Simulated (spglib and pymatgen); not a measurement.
Data:

```
Sr(ScS2)2
1.0
   11.69714     0.00000     0.00000
    0.00000     3.79950     0.00000
    0.00000     0.00000    13.72711
Sr Sc S
4 8 16
Cartesian
  8.64512   0.94988  11.44155
  3.05202   2.84963   2.28556
  8.90059   2.84963   4.57799
  2.79655   0.94988   9.14912
  0.70230   0.94988  12.22482
 10.99484   2.84963   1.50229
  5.14627   2.84963   5.36126
  6.55087   0.94988   8.36585
  0.94571   0.94988   5.51116
 10.75143   2.84963   8.21595
  4.90286   2.84963  12.37472
  6.79428   0.94988   1.35239
  1.00958   0.94988   1.02830
 10.68756   2.84963  12.69881
  4.83899   2.84963   7.89185
  6.85815   0.94988   5.83526
 11.37301   0.94988   9.82339
  0.32413   2.84963   3.90372
  6.17270   2.84963   2.95984
  5.52444   0.94988  10.76727
  4.41392   0.94988   0.36665
  7.28322   2.84963  13.36046
  1.43465   2.84963   7.23021
 10.26249   0.94988   6.49690
  2.38329   2.84963  11.52885
  9.31385   0.94988   2.19826
  3.46528   0.94988   4.66530
  8.23186   2.84963   9.06181
```

Q: Reduce this cell to its standard setting and name the space group.

A: Orthorhombic, point group mmm, Pearson symbol oP28; the primitive cell holds 28 atoms. Sites, in one of the equivalent choices of origin:

Space group Pnma (No. 62); a = 11.6971 Å, b = 3.7995 Å, c = 13.7271 Å, α = 90.00°, β = 90.00°, γ = 90.00°

```
atom  site  symmetry       x       y       z
----  ----  --------  ------  ------  ------
Sr      4c       .m.  0.2391  0.2500  0.6665
Sc      4c       .m.  0.0600  0.2500  0.8906
Sc      4c       .m.  0.0808  0.2500  0.4015
S       4c       .m.  0.0863  0.2500  0.0749
S       4c       .m.  0.0277  0.7500  0.2844
S       4c       .m.  0.3774  0.2500  0.0267
S       4c       .m.  0.2963  0.2500  0.3399
```

Structure: Materials Project mp-17678, relaxed with DFT. (spglib and pymatgen; tolerance 0.01 Å.)
